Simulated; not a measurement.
LiEu4B3N6, space group Im-3m: J_ij.

Computed with an electronic-structure code: LDA with U = 3.6 eV on Eu f; plane-wave spin-polarised DFT, collinear, default PAW files, exchange couplings from one run's states. Run with cutoff 420 eV, 4×4×4 k-mesh, Fermi-Dirac occupations, smearing width 0.1 eV, search for lower states off, 4×4×4 mesh for the sums, bands up to c165, starting moments on Eu, summing to 26.8 μB. The run is spin-polarised, with a total moment of 27.99 μB a cell. The program's warnings: filled band counts differ across k points and stability check not made. Functional: LDA with U = 3.6 eV on Eu f. The state is ferromagnetic and need not be the lowest. Couplings at constrained moments. Couplings of f moments are uncertain: rigid ones can be several times the constrained ones, and both can miss. The cell is a database entry; whether it is the phase that this substance takes at low temperature was not checked, so the results belong to this structure alone. The program's own search for lower states was off in the run that this rests on.

J_ij by shell of neighbours. Convention: E = -sum over ordered pairs i != j of J_ij e_i.e_j, unit vectors, each pair twice; J > 0 favours parallel moments.

```csv
from,to,distance (Å),count,J_ij (meV)
Eu2,Eu,3.71,6,1.45
Eu2,Eu,5.25,6,0.0552
Eu2,Eu,5.25,6,0.125
Eu2,Eu,6.43,2,0.00556
Eu2,Eu,6.43,6,0.0837
Eu2,Eu,7.42,6,0.0181
Eu2,Eu,8.30,24,0.00442
Eu2,Eu,9.09,12,0.00222
Eu2,Eu,9.09,12,0.00360
Eu2,Eu,10.50,12,0.00134
```

Q: What are the main numbers here, and why do they look so?

The largest J_ij, 1.45 meV, joins Eu and Eu at 3.71 Å; values above a tenth of it reach out to 3.71 Å. The strongest coupling is positive, which favours parallel moments, and the two atoms that it joins are parallel in this run.

Measured cost of this study's runs, whether or not they are used above (LiEu4B3N6, 14 atoms, k-mesh 4×4×4), all on 4 threads of Arm Neoverse V1, shared host:

| run | level | cutoff | runs | wall time |
| --- | --- | --- | --- | --- |
| SCF | LDA+U, spin-polarised | 420 eV | 3 | 12 to 20 s each |
| SCF, exchange couplings and bands, from a saved state | LDA+U, spin-polarised | 420 eV | 8 | 44 s to 2.4 min each |
| SCF, exchange couplings and bands, from a saved state | LDA, spin-polarised | 420 eV | 1 | 43 s |
| SCF, exchange couplings and bands | LDA+U, spin-polarised | 1350 eV | 1 | 4.2 min |

Each time is that of one step. Some steps read the files of earlier runs, which need not all be listed here.

[Logs and program files are shortened in this print: banners, set-up blocks, solver, clock and traceback lines can be left out without a mark of their own.]

[Logs are printed without paths, hosts, clocks, repeated set-up lines and the standing remarks that a program may print on its own settings, such as how far it seeks lower states.]

[Hosts, paths, dates, database ids (printed as entryN), source tags and the programs' standing remarks are cut or masked in the printed files.]

[Where a cell is said to come from a database of computed structures, the database is the Materials Project.]
